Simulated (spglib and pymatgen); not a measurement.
NiTe$_{2}$ in Pa-3

```cif
data_Ni4Te8
_chemical_formula_sum 'Ni4 Te8'
_space_group_name_H-M_alt 'Pa-3'
_space_group_IT_number 205
_space_group_name_Hall '-P 2ac 2ab 3'
_cell_length_a 6.38434
_cell_length_b 6.38434
_cell_length_c 6.38434
_cell_angle_alpha 90.000
_cell_angle_beta 90.000
_cell_angle_gamma 90.000
loop_
_atom_site_label
_atom_site_type_symbol
_atom_site_symmetry_multiplicity
_atom_site_Wyckoff_symbol
_atom_site_fract_x
_atom_site_fract_y
_atom_site_fract_z
_atom_site_occupancy
Ni1 Ni 4 a 0.00000 0.00000 0.00000 1
Te1 Te 8 c 0.36521 0.36521 0.36521 1
```

### Question
Can this crystal be polar, piezoelectric or chiral, and how many independent tensor components has it?

### Answer
```
Item                                                                                    Value
------------------------  -------------------------------------------------------------------
Point group                                                                               m-3
Centre of inversion                                                                       yes
Chiral (Sohncke) group                                                                     no
Spontaneous polarisation                                                            forbidden
Dielectric tensor                                       1 independent; non-zero ε11, ε22, ε33
Piezoelectric tensor                                                                 all zero
Elastic tensor            3 independent; non-zero C11, C12, C13, C22, C23, C33, C44, C55, C66
```

(Cartesian frame: a along x, b in the xy plane; Voigt indices.)

Coordinates from mp-1102324 of the Materials Project (computed, not measured). (spglib and pymatgen; tolerance 0.01 Å.)
